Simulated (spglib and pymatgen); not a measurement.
## AlTl(SO4)2 in P321

Space group P321 (No. 150); a = 4.928 Å, b = 4.928 Å, c = 8.497 Å, α = 90.00°, β = 90.00°, γ = 120.00°

```tsv
atom	site	symmetry	x	y	z
Al	1a	32.	0.0000	0.0000	0.0000
Tl	1b	32.	0.0000	0.0000	0.5000
S	2d	3..	0.3333	0.6667	0.1967
O	6g	1	0.1185	0.3451	0.1383
O	2d	3..	0.3333	0.6667	0.3687
```

**Question.** How many optical modes are there at Γ, of which symmetry, and which show in IR and Raman spectra?

**Answer.** Point group 32, 12 atoms in the primitive cell, 36 modes. Γ = 5A1 + 7A2 + 12E. Acoustic: A2 + E. IR active: 6A2 + 11E. Raman active: 5A1 + 11E. Silent: none. (Labels as in phonopy's character tables, standard setting.)

**Question.** Can this crystal be polar, piezoelectric or chiral, and how many independent tensor components has it?

**Answer.** 
```
Property                                                                                               Value
------------------------  ----------------------------------------------------------------------------------
Point group                                                                                               32
Centre of inversion                                                                                       no
Chiral (Sohncke) group                                                                                   yes
Spontaneous polarisation                                                                           forbidden
Dielectric tensor                                                      2 independent; non-zero ε11, ε22, ε33
Piezoelectric tensor                                         2 independent; non-zero d11, d12, d14, d25, d26
Elastic tensor            6 independent; non-zero C11, C12, C13, C14, C22, C23, C24, C33, C44, C55, C56, C66
```

(Cartesian frame: a along x, b in the xy plane; Voigt indices.)

Coordinates from mp-1214834 of the Materials Project (computed, not measured). (spglib and pymatgen; tolerance 0.01 Å.)
